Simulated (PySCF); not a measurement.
Cartesian coordinates (Å):
```xyz
5

O      1.9535     0.1644     0.1573
C      0.8148     0.0359     0.0728
C     -0.5633    -0.0671    -0.0412
O     -1.2388     0.9406    -0.3230
H     -0.9663    -1.0739     0.1341
```
Charge 0, spin multiplicity 2.

Problem. What is the computed total energy, highest occupied spin orbital and dipole moment (TPSSh-D3(BJ)/def2-TZVP // PBE0-D3(BJ)/def2-TZVP (PySCF 2.14.0))?

Solution. 
| Quantity | Value |
|---|---|
| total energy | -6184.70 eV |
| highest occupied spin orbital | -5.80 eV |
| dipole moment | 2.47 D |
